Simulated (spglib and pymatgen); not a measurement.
```
CELL_PARAMETERS angstrom
      5.07880     0.00000     0.00000
     -2.53940     4.39837     0.00000
      0.00000     0.00000     4.19654
ATOMIC_POSITIONS crystal
  Ti 0.00000 0.00000 0.00000
  Ta 0.33333 0.66667 0.50000
  Ni 0.34056 0.17028 0.50000
  Ni 0.82972 0.65944 0.50000
  Ni 0.82972 0.17028 0.50000
  Ni 0.98938 0.49469 0.00000
  Ni 0.50531 0.01062 0.00000
  Ni 0.50531 0.49469 0.00000
```

Q: Give the reciprocal lattice vectors (with 2π) and the volume of the Brillouin zone.

A: rows in 1/Å:
```
1.2371  0.7143  0.0000
0.0000  1.4285  0.0000
0.0000  0.0000  1.4972
```

Zone volume 2.646 Å⁻³.

Q: Reduce the Γ-centred 8×8×8 Monkhorst–Pack mesh by symmetry and time reversal: how many points are left?

A: 50 of 512.

Q: Give a standard band path and its points in this reciprocal basis.

A: Several could match; the one computed here: the path of Hinuma et al. (seekpath, lattice type hP2): Γ–M, M–K, K–Γ, Γ–A, A–L, L–H, H–A, L–M, H–K.

```tsv
point	k1	k2	k3
Γ	0.0000	0.0000	0.0000
M	0.5000	0.0000	0.0000
K	0.3333	0.3333	0.0000
A	0.0000	0.0000	0.5000
L	0.5000	0.0000	0.5000
H	0.3333	0.3333	0.5000
```

The structure is the DFT-relaxed one (GGA, GGA+U or r2SCAN) of Materials Project entry mp-1217832. Worked out with spglib and pymatgen to 0.01 Å.
